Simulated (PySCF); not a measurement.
Constitutional and geometric isomers with formula C2H3NO2. Isolated molecules, 0 K electronic values unless said otherwise. One relaxed conformer stands for each flexible species; it need not be the lowest. Strings in code marks are SMILES. Quantity: electronic energy of isomers of C2H3NO2 relative to `O=CNC=O` (O–C–N–C torsion 0°, C–N–C–O torsion 0°). Level 1: PBE-D3(BJ)/def2-TZVP // PBE0-D4/def2-TZVP (PySCF). Level 2: PBE0-D4/def2-TZVP (PySCF).

```json
[
 {"case": "`C=NC(=O)O` (C–N–C–O torsion 65°, O–C–O–H torsion 0°)", "level 1 (kcal/mol)": "8.0", "level 2 (kcal/mol)": "6.9"},
 {"case": "`O=C/N=C/O` (O–C–N–C torsion 34°, N–C–O–H torsion 2°)", "level 1 (kcal/mol)": "9.3", "level 2 (kcal/mol)": "8.9"},
 {"case": "`[H]/N=C/OC=O` (N–C–O–C torsion 180°, C–O–C–O torsion 0°)", "level 1 (kcal/mol)": "12.6", "level 2 (kcal/mol)": "withheld"},
 {"case": "`N#COCO` (C–O–C–O torsion 63°, O–C–O–H torsion -79°)", "level 1 (kcal/mol)": "33.4", "level 2 (kcal/mol)": "32.1"},
 {"case": "`NC(O)=C=O` (H–N–C–O torsion -97°, N–C–O–H torsion -65°)", "level 1 (kcal/mol)": "36.8", "level 2 (kcal/mol)": "37.9"}
]
```

**Question.** Fit level 2 = a + b·x to the 4 complete rows by least squares, with x = level 1 in kcal/mol. Give a, b and the rms residual, and predict the withheld value.

**Answer.** Means of the 4 rows: x̄ = 21.875, ȳ = 21.45 kcal/mol. Σ(x − x̄)² = 706.23 and Σ(x − x̄)(y − ȳ) = 727.95, so b = 1.031 and a = ȳ − b·x̄ = -1.10 kcal/mol. The rms residual is 0.85 kcal/mol. At x = 12.6 the line gives 11.9 kcal/mol. The run for `[H]/N=C/OC=O` (N–C–O–C torsion 180°, C–O–C–O torsion 0°) gave 12.2 kcal/mol, so the line is off by 0.3 kcal/mol, within twice the rms residual.

Codes: PySCF.
